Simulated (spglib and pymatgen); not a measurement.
Space group Pc (No. 7); a = 5.611 Å, b = 5.901 Å, c = 9.860 Å, α = 90.00°, β = 124.62°, γ = 90.00°

```tsv
atom	site	symmetry	x	y	z
Ca	2a	1	0.0008	0.2537	0.0004
Ca	2a	1	0.7398	0.3091	0.2546
Nd	2a	1	0.2622	0.1898	0.7458
Ru	2a	1	0.4994	0.2506	0.4992
O	2a	1	0.6011	0.5338	0.4313
O	2a	1	0.3937	0.0301	0.0676
O	2a	1	0.8459	0.6989	0.2295
O	2a	1	0.1576	0.1984	0.2706
O	2a	1	0.7362	0.0706	0.4482
O	2a	1	0.2631	0.5735	0.0527
```

Q: Decompose the zone-centre vibrations into irreducible representations and say which are IR or Raman active.

A: Point group m, 20 atoms in the primitive cell, 60 modes. Γ = 30A' + 30A''. Acoustic: 2A' + A''. IR active: 28A' + 29A''. Raman active: 28A' + 29A''. Silent: none. (Labels as in phonopy's character tables, standard setting.)

Coordinates from mp-1227481 of the Materials Project (computed, not measured). Analysis: spglib and pymatgen, 0.01 Å.
